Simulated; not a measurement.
Unnamed-code run on Na₂LiTlCl₆ (P1, 10 atoms in the cell): self-consistent single point.

Method of the run: PBE0, default PAW files made with PBE (plane waves; the unnamed code).

```
CELL_PARAMETERS angstrom
      0.00000     5.05322     5.05322
      5.05322     0.00000     5.05322
      5.05322     5.05322     0.00000
ATOMIC_POSITIONS crystal
  Na 0.76406 0.74696 0.74452
  Na 0.24907 0.25762 0.24719
  Li 0.50361 0.49457 0.49807
  Tl 0.00214 0.99960 0.99644
  Cl 0.73780 0.24749 0.24921
  Cl 0.25164 0.73646 0.74879
  Cl 0.23800 0.75840 0.26247
  Cl 0.75394 0.25139 0.74614
  Cl 0.25297 0.25771 0.74695
  Cl 0.74677 0.74980 0.26023
```

Reference input (self-consistent single point, DFT, HSE06, plane waves, default PAW files made with PBE): basis.ecutwfc = 420 eV; kpoints.mp_grid.grid = 2 2 2; hamiltonian.xc = hse06; hamiltonian.pseudopotentials = {kind: paw} (the program's default PAW files); scf.occupations.method = fixed. This run's input differs from it in these lines:

Input for the unnamed code:
```diff
@@ -23,3 +23,3 @@
 hamiltonian:
-  xc: hse06
+  xc: pbe0
   pseudopotentials:
```

Output, abridged:

```
   [... inner SCF lines left out ...]
SCF 1 stopped early in 3 iterations: F = -21110.784740 eV  dr2 = 1.39e-4
Functional: x = 0.75 pbe(κ = 0.804, μ = 0.2195149727645171) + 0.25 exact, c = pbe(β = 0.06672455060314922)
Exchange kernel: α = 0.2500, full range, Wigner–Seitz truncation, v(0) = 5620.7621 eV·Å³, q-mesh 2×2×2, nearest image of the exchange supercell L = 14.29 Å, …
SCF 2 stopped early in 6 iterations: F = -21117.719683 eV  dr2 = 6.47e-6
hybrid outer 1: dexx = +2.806e-2 eV, tail = 4.27e-5 eV
Exchange kernel: α = 0.2500, full range, Wigner–Seitz truncation, v(0) = 5620.7621 eV·Å³, q-mesh 2×2×2, nearest image of the exchange supercell L = 14.29 Å, …
SCF 3 converged in 5 iterations: F = -21117.719329 eV  dr2 = 9.35e-10
hybrid outer 2: dexx = +8.318e-7 eV, tail = 9.61e-9 eV, Δε = 2.71e-3 eV (about 5.05e-5 eV left of the loop's levels), ΔF = 8.37e-4 eV/Å (tail 3.49e-4)
hybrid SCF converged: 2 outer / 11 inner (+3 warm-up), last move |dexx| = 8.32e-7 eV, tail = 9.61e-9 eV
Stability not checked (fock_operator)
Free energy (F): -21117.719329 eV
Frozen-core exchange: fock
Internal energy: -21117.719329 eV  (E = F + TS)
E sigma→0 (E₀):  -21117.719329 eV
Fermi energy:    0.186420 eV
--- Forces (eV/Å), atoms counted from 1 ---
  atom   1  Na    -0.07806980     0.01096007     0.06370849
  atom   2  Na    -0.01167193     0.00924145     0.03068236
  atom   3  Li    -0.02343967    -0.01917422     0.05763846
  atom   4  Tl    -0.24716803     0.13045765     0.06210702
   [... lines left out ...]
  atom  10  Cl    -0.11248329    -0.02263593    -0.18145778
--- Stress (GPa, compression-positive) ---
        0.436575      -0.012636       0.051642
       -0.012636       0.606707       0.010988
        0.051642       0.010988       0.380704
  P = ⅓ Tr σ = 0.4747 GPa (4.747 kbar)
  The stress holds the Pulay correction. Without it, at fixed plane waves, as pw.x and ABINIT print it: P = 0.4624 GPa
```

The run converged, with 14 iterations in all over 3 SCF loops. Against the reference run the pressure hardly changes (0.54 to 0.47 GPa), the largest force hardly changes (0.398 to 0.395 eV/Å) and the gap on the mesh goes from 3.090 to 3.833 eV.

The starting cell comes from a database of computed structures (which also holds hypothetical and non-ambient phases and stackings), without a prior relaxation at this level. Its atoms were displaced at random from the sites of space group no. 225. Spin-orbit coupling is off. The unnamed code's pressure includes its estimate of the finite-basis (Pulay) stress.

Cost on one core of a shared machine: roughly 3 min.
